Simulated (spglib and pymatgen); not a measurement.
```cif
data_Fe4Mg4O48P16
_chemical_formula_sum 'Mg4 Fe4 P16 O48'
_space_group_name_H-M_alt 'C2/c'
_space_group_IT_number 15
_space_group_name_Hall '-C 2yc'
_cell_length_a 11.80129
_cell_length_b 8.27444
_cell_length_c 9.97038
_cell_angle_alpha 90.000
_cell_angle_beta 119.000
_cell_angle_gamma 90.000
loop_
_atom_site_label
_atom_site_type_symbol
_atom_site_symmetry_multiplicity
_atom_site_Wyckoff_symbol
_atom_site_fract_x
_atom_site_fract_y
_atom_site_fract_z
_atom_site_occupancy
Mg1 Mg 4 e 0.00000 0.05190 0.25000 1
Fe1 Fe 4 d 0.25000 0.25000 0.50000 1
P1 P 8 f 0.19650 0.49130 0.19660 1
P2 P 8 f 0.48960 0.23900 0.02190 1
O1 O 8 f 0.07810 0.61080 0.15050 1
O2 O 8 f 0.14330 0.35780 0.06520 1
O3 O 8 f 0.22820 0.42070 0.34630 1
O4 O 8 f 0.19770 0.07690 0.31720 1
O5 O 8 f 0.04390 0.23690 0.41460 1
O6 O 8 f 0.46770 0.37900 0.09570 1
```

**Question.** How many optical modes are there at Γ, of which symmetry, and which show in IR and Raman spectra?

**Answer.** Point group 2/m, 36 atoms in the primitive cell, 108 modes. Γ = 25Ag + 26Bg + 28Au + 29Bu. Acoustic: Au + 2Bu. IR active: 27Au + 27Bu. Raman active: 25Ag + 26Bg. Silent: none. (Labels as in phonopy's character tables, standard setting.)

The structure is the DFT-relaxed one (GGA, GGA+U or r2SCAN) of Materials Project entry mp-1045790. Worked out with spglib and pymatgen to 0.01 Å.
